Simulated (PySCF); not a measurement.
Gas-phase reaction: 3 SnH2 + 2 F2 = 2 SnH3F + SnF2

Energies from PySCF, thermal terms from the rigid-rotor harmonic-oscillator model, ideal gas at 1 bar. † marks an energy on the PBE0/def2-TZVP geometry and frequencies. CCSD(T) freezes the core. All species are closed-shell singlets. Sn: scalar-relativistic def2 core potential, no spin-orbit coupling. SnH2, SnH3F: computed as isolated molecules; such fragments, hydroxides, amides, oligomers or adducts are transient or little studied in the gas. CCSD(T) isn't extrapolated to the basis-set limit; its ΔH°(298 K) is -1463.5 kJ in def2-SVP and -1535.3 kJ in def2-TZVPP. The harmonic model lacks anharmonicity and excited electronic states, which grow with temperature; levels with a mode under 35 cm⁻¹ are left out.

ΔH° and ΔS° at 298 K: BLYP/def2-TZVP† -1454 kJ, -281 J/K; CCSD(T)/def2-SVP† -1464 kJ, -281 J/K; PBE/def2-TZVP† -1485 kJ, -281 J/K; LDA/def2-TZVP† -1575 kJ, -281 J/K; ωB97M-V/def2-TZVP† -1551 kJ, -281 J/K; ωB97X-V/def2-TZVP† -1572 kJ, -281 J/K.

Question: With the heat capacities included, give log10 K (1 bar) at 500, 800, 1400, 1800, 2500 K from BLYP/def2-TZVP†, CCSD(T)/def2-SVP†, PBE/def2-TZVP†, LDA/def2-TZVP†, ωB97M-V/def2-TZVP†, ωB97X-V/def2-TZVP†.

Answer: 
| T (K) | BLYP/def2-TZVP† | CCSD(T)/def2-SVP† | PBE/def2-TZVP† | LDA/def2-TZVP† | ωB97M-V/def2-TZVP† | ωB97X-V/def2-TZVP† |
|---|---|---|---|---|---|---|
| 500 | 137.3 | 138.2 | 140.5 | 149.8 | 147.4 | 149.6 |
| 800 | 80.4 | 81.0 | 82.4 | 88.3 | 86.7 | 88.1 |
| 1400 | 40.0 | 40.4 | 41.2 | 44.5 | 43.6 | 44.4 |
| 1800 | 28.1 | 28.4 | 29.0 | 31.6 | 30.9 | 31.6 |
| 2500 | 16.6 | 16.8 | 17.2 | 19.1 | 18.6 | 19.1 |
